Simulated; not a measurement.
Consider NaCaBrF2 (perovskite-derived) (P4/mmm).

```xyz
5
Lattice="4.3488 0.0000 0.0000 0.0000 4.3488 0.0000 0.0000 0.0000 5.9136" Properties=species:S:1:pos:R:3 pbc="T T T"
Na    0.0000    0.0000    0.0000
Ca    2.1744    2.1744    2.9568
F     2.1744    0.0000    2.9568
F     0.0000    2.1744    2.9568
Br    2.1744    2.1744    0.0000
```

The structure was relaxed with PBE-D3(BJ). The runs that relaxed it are not among those shown. PAW set soft_2, made with PBE.

Gaps computed with an electronic-structure code without a self-energy: PBE 4.55 eV, PBE+SOC 4.54 eV, r2SCAN 5.37 eV and HSE06 6.01 eV.

Estimate the G0W0@PBE gap with 4×4×2 mesh, 333 empty bands, screening to 120 eV, default PAW files.

About 7.41 eV: on its mesh the run moves the gap from 4.56 eV by +2.85 eV. Among the scalar-relativistic levels given, HSE06 is nearest (−1.40 eV). Bands and cutoff are finite, so the gap is not at the basis limit. The miss can reach some tenths of an eV and take either sign; the mesh is an error of its own. The 4×4×2 mesh is coarse for this cell (its supercell is 12 Å along the shortest edge). The RPA ε∞ on it, from the PBE start, is 2.22 and 2.31; such meshes misread the long-range screening, most where the gap is narrow. The many-body steps are scalar-relativistic: spin-orbit coupling is not in them.

Wall times in the study that this comes from, which may hold more runs than are used here (NaCaBrF2, 5 atoms), all on 4 threads of Arm Neoverse V1, shared host:

| run | level | k-mesh | cutoff | empty bands | screening cutoff | frequencies | wall time |
| --- | --- | --- | --- | --- | --- | --- | --- |
| SCF and bands | PBE | 6×6×4 | 420 eV | – | – | – | 2.9 s |
| G0W0 | PBE | 4×4×2 | 420 eV | 333 | 120 eV | contour deformation | 64 s |
| SCF and bands | HSE06 | 4×4×4 | 420 eV | – | – | – | 35 s |
| SCF and bands | PBE, spin-orbit | 6×6×4 | 420 eV | – | – | – | 13 s |
| SCF and bands | r2SCAN | 6×6×4 | 500 eV | – | – | – | 4.1 s |

[Paths, hosts, dates, memory and timing lines, banners, echoed tables and standing remarks are left out of the program output.]

[Logs are printed without paths, hosts, clocks, repeated set-up lines and the standing remarks that a program may print on its own settings, such as how far it seeks lower states.]

[Runs of the session that timed out or met a known fault of the program may be left out.]

[Cells called generated may have been cut or substituted from an entry of the Crystallography Open Database or the Materials Project.]

[Hosts, paths, dates, database ids (printed as entryN), source tags and the programs' standing remarks are cut or masked in the printed files.]
